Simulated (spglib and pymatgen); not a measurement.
## TbAgSe$_{2}$: a form to analyse

Space group I4₁md (No. 109); a = b = 5.7509 Å, c = 12.0494 Å, α = β = γ = 90.00°

| atom | site | symmetry | x | y | z |
|---|---|---|---|---|---|
| Tb | 4a | 2mm. | 0.0000 | 0.0000 | 0.2590 |
| Ag | 4a | 2mm. | 0.0000 | 0.0000 | 0.7636 |
| Se | 4a | 2mm. | 0.0000 | 0.0000 | 0.4989 |
| Se | 4a | 2mm. | 0.0000 | 0.0000 | 0.0186 |

Task: Treat the ions as point charges Tb +3, Ag +1, Se -2: what are the Madelung potentials and the lattice sum per formula unit?

Result: Ewald energy -75.60 eV per TbAgSe2 (-7294 kJ/mol). Potentials: Tb (4a) -23.44 V, Ag (4a) -11.09 V, Se (4a at 0.000, 0.000, 0.499) 17.41 V, Se (4a at 0.000, 0.000, 0.019) 17.48 V (zero of potential: the cell average). This is the point-charge term alone, without repulsion, polarisation or covalency.

The structure is the DFT-relaxed one (GGA, GGA+U or r2SCAN) of Materials Project entry mp-979271. Analysis: spglib and pymatgen, 0.01 Å.
